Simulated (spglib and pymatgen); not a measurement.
Space group R-3m, hexagonal axes (No. 166); a = b = 4.322 Å, c = 31.757 Å, α = β = 90.00°, γ = 120.00°

| atom | site | symmetry | x | y | z |
|---|---|---|---|---|---|
| Bi | 6c | 3m | 0.0000 | 0.0000 | 0.3917 |
| Te | 6c | 3m | 0.0000 | 0.0000 | 0.2196 |
| Se | 3a | -3m | 0.0000 | 0.0000 | 0.0000 |

Question: What layers does a cut along (100) meet, and what is the surface unit cell?

Answer: Surface mesh 4.322 Å × 31.757 Å, angle 90.0°, area 137.25 Å². The stacking repeats (up to a lateral shift) every 1.248 Å. Layers (atoms within 0.1 Å grouped), per mesh:

```tsv
layer	height (Å)	atoms	gap to next (Å)
1	0.00	Bi2 Se Te2	1.25
```

The structure is the DFT-relaxed one (GGA, GGA+U or r2SCAN) of Materials Project entry mp-29666. By spglib and pymatgen, symprec 0.01 Å.
